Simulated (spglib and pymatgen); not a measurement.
Simulated powder pattern, Cu Kα, λ = 1.54184 Å (kinematic, ideal powder, no thermal factors, no anomalous dispersion; the 14 strongest lines at most, above 1 %, up to 2θ = 90°):

```json
[
 {"2θ (°)": "24.84", "I/Imax (%)": "63"},
 {"2θ (°)": "29.21", "I/Imax (%)": "100"},
 {"2θ (°)": "35.41", "I/Imax (%)": "13"},
 {"2θ (°)": "38.71", "I/Imax (%)": "7.9"},
 {"2θ (°)": "43.74", "I/Imax (%)": "23"},
 {"2θ (°)": "46.55", "I/Imax (%)": "51"},
 {"2θ (°)": "50.95", "I/Imax (%)": "67"},
 {"2θ (°)": "57.49", "I/Imax (%)": "8.7"},
 {"2θ (°)": "59.82", "I/Imax (%)": "12"},
 {"2θ (°)": "69.36", "I/Imax (%)": "14"},
 {"2θ (°)": "71.47", "I/Imax (%)": "17"},
 {"2θ (°)": "74.93", "I/Imax (%)": "8.9"},
 {"2θ (°)": "80.36", "I/Imax (%)": "7.4"},
 {"2θ (°)": "82.37", "I/Imax (%)": "12"}
]
```

Q: To which candidate does the pattern belong?
A) Cr2AgS4, Fd-3m, origin choice 1 (No. 227), a = b = c = 10.1386 Å, α = β = γ = 90.00°
B) KCr5S8, C2/m (No. 12), a = 17.9809 Å, b = 3.4935 Å, c = 8.7044 Å, α = γ = 90.00°, β = 105.45°
C) LiCrS2, P-3m1 (No. 164), a = b = 3.4943 Å, c = 5.9714 Å, α = β = 90.00°, γ = 120.00°
D) RbAg3S2, C2/m (No. 12), a = 16.2222 Å, b = 4.3441 Å, c = 8.9751 Å, α = γ = 90.00°, β = 114.74°

A: A, Cr2AgS4, Fd-3m, origin choice 1 (No. 227), a = b = c = 10.1386 Å, α = β = γ = 90.00°

Other candidates: KCr5S8, DFT-relaxed, Materials Project mp-12178; LiCrS2, DFT-relaxed, Materials Project mp-4226; RbAg3S2, DFT-relaxed, Materials Project mp-1205335.

Structure: Materials Project mp-1238827, relaxed with DFT. By spglib and pymatgen, symprec 0.01 Å.
